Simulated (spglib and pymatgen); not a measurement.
**Pr2MgPd2: a form to analyse**

```cif
data_Mg2Pd4Pr4
_chemical_formula_sum 'Pr4 Mg2 Pd4'
_space_group_name_H-M_alt 'P4/mbm'
_space_group_IT_number 127
_space_group_name_Hall '-P 4 2ab'
_cell_length_a 7.76134
_cell_length_b 7.76134
_cell_length_c 4.04338
_cell_angle_alpha 90.000
_cell_angle_beta 90.000
_cell_angle_gamma 90.000
loop_
_atom_site_label
_atom_site_type_symbol
_atom_site_symmetry_multiplicity
_atom_site_Wyckoff_symbol
_atom_site_fract_x
_atom_site_fract_y
_atom_site_fract_z
_atom_site_occupancy
Pr1 Pr 4 h 0.17244 0.32756 0.50000 1
Mg1 Mg 2 a 0.00000 0.00000 0.00000 1
Pd1 Pd 4 g 0.37085 0.12915 0.00000 1
```

Task: List the strongest reflections for Cu Kα radiation (λ = 1.54184 Å).

Result: Simulated powder pattern, Cu Kα, λ = 1.54184 Å (kinematic, ideal powder, no thermal factors, no anomalous dispersion; the 30 strongest lines at most, above 1 %, up to 2θ = 90°):

```json
[
 {"2θ (°)": "16.15", "I/Imax (%)": "23", "hkl": "(110)"},
 {"2θ (°)": "22.92", "I/Imax (%)": "10", "hkl": "(200)"},
 {"2θ (°)": "31.97", "I/Imax (%)": "13", "hkl": "(201)"},
 {"2θ (°)": "32.63", "I/Imax (%)": "2.8", "hkl": "(220)"},
 {"2θ (°)": "34.04", "I/Imax (%)": "100", "hkl": "(211)"},
 {"2θ (°)": "36.61", "I/Imax (%)": "23", "hkl": "(310)"},
 {"2θ (°)": "41.97", "I/Imax (%)": "5.8", "hkl": "(320)"},
 {"2θ (°)": "44.83", "I/Imax (%)": "12", "hkl": "(002)"},
 {"2θ (°)": "46.82", "I/Imax (%)": "6.6", "hkl": "(400)"},
 {"2θ (°)": "47.87", "I/Imax (%)": "3.8", "hkl": "(321)"},
 {"2θ (°)": "47.95", "I/Imax (%)": "2.7", "hkl": "(112)"},
 {"2θ (°)": "48.35", "I/Imax (%)": "6.3", "hkl": "(410)"},
 {"2θ (°)": "49.85", "I/Imax (%)": "9.0", "hkl": "(330)"},
 {"2θ (°)": "50.93", "I/Imax (%)": "2.4", "hkl": "(202)"},
 {"2θ (°)": "53.71", "I/Imax (%)": "12", "hkl": "(411)"},
 {"2θ (°)": "55.10", "I/Imax (%)": "3.0", "hkl": "(331)"},
 {"2θ (°)": "59.21", "I/Imax (%)": "11", "hkl": "(312)"},
 {"2θ (°)": "63.09", "I/Imax (%)": "3.3", "hkl": "(322)"},
 {"2θ (°)": "65.53", "I/Imax (%)": "4.4", "hkl": "(511)"},
 {"2θ (°)": "66.83", "I/Imax (%)": "4.3", "hkl": "(402)"},
 {"2θ (°)": "68.05", "I/Imax (%)": "4.5", "hkl": "(412)"},
 {"2θ (°)": "69.20", "I/Imax (%)": "11", "hkl": "(521)"},
 {"2θ (°)": "69.27", "I/Imax (%)": "6.6", "hkl": "(332)"},
 {"2θ (°)": "73.16", "I/Imax (%)": "2.2", "hkl": "(600)"},
 {"2θ (°)": "75.14", "I/Imax (%)": "4.8", "hkl": "(531)"},
 {"2θ (°)": "75.70", "I/Imax (%)": "9.3", "hkl": "(213)"},
 {"2θ (°)": "82.07", "I/Imax (%)": "1.8", "hkl": "(621)"},
 {"2θ (°)": "83.21", "I/Imax (%)": "2.7", "hkl": "(541)"},
 {"2θ (°)": "85.54", "I/Imax (%)": "2.0", "hkl": "(442)"},
 {"2θ (°)": "89.41", "I/Imax (%)": "3.0", "hkl": "(413)"}
]
```

Coordinates from mp-1205716 of the Materials Project (computed, not measured). (spglib and pymatgen; tolerance 0.01 Å.)
